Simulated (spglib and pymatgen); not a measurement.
ErAlFe: orthorhombic, a = 8.5235 Å, b = 5.3679 Å, c = 9.3404 Å, α = 90.00°, β = 90.00°, γ = 90.00°.

Question: Give the spacings of the planes (1 -1 0) and (-1 3 -1) and the angle between them.

Answer: d(1 -1 0) = 4.542 Å, d(-1 3 -1) = 1.721 Å, angle between normals 157.2°; both lie in the zone [112].

Question: Give the spacings of the planes (2 -2 1) and (121) and the angle between them.

Answer: d(2 -2 1) = 2.207 Å, d(121) = 2.469 Å, angle between normals 123.0°; both lie in the zone [-4 -1 6].

Question: Give the spacings of the planes (3 0 -2) and (011) and the angle between them.

Answer: d(3 0 -2) = 2.427 Å, d(011) = 4.654 Å, angle between normals 105.0°; both lie in the zone [2 -3 3].

Structure: Materials Project mp-1225622, relaxed with DFT. Analysis: spglib and pymatgen, 0.01 Å.
